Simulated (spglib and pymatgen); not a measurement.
Space group Immm (No. 71); a = 4.2064 Å, b = 4.8499 Å, c = 19.1840 Å, α = 90.00°, β = 90.00°, γ = 90.00°

```json
[
 {"atom": "Sr", "site": "2b", "symmetry": "mmm", "x": "0.5000", "y": "0.0000", "z": "0.0000"},
 {"atom": "Sr", "site": "4i", "symmetry": "mm2", "x": "0.0000", "y": "0.0000", "z": "0.1852"},
 {"atom": "Al", "site": "4j", "symmetry": "mm2", "x": "0.0000", "y": "0.5000", "z": "0.0668"},
 {"atom": "Si", "site": "4i", "symmetry": "mm2", "x": "0.0000", "y": "0.0000", "z": "0.3614"}
]
```

Question: What layers does a cut along (001) meet, and what is the surface unit cell?

Answer: Surface mesh 4.206 Å × 4.850 Å, angle 90.0°, area 20.40 Å². The stacking repeats (up to a lateral shift) every 9.592 Å. Layers (atoms within 0.1 Å grouped), per mesh:

```json
[
 {"layer": "1", "height (Å)": "0.00", "atoms": "Sr", "gap to next (Å)": "0.89"},
 {"layer": "2", "height (Å)": "0.89", "atoms": "Si", "gap to next (Å)": "1.38"},
 {"layer": "3", "height (Å)": "2.27", "atoms": "Al", "gap to next (Å)": "1.28"},
 {"layer": "4", "height (Å)": "3.55", "atoms": "Sr", "gap to next (Å)": "1.28"},
 {"layer": "5", "height (Å)": "4.83", "atoms": "Al", "gap to next (Å)": "1.38"},
 {"layer": "6", "height (Å)": "6.21", "atoms": "Si", "gap to next (Å)": "0.89"},
 {"layer": "7", "height (Å)": "7.11", "atoms": "Sr", "gap to next (Å)": "2.49"}
]
```

The structure is the DFT-relaxed one (GGA, GGA+U or r2SCAN) of Materials Project entry mp-7068. Worked out with spglib and pymatgen to 0.01 Å.
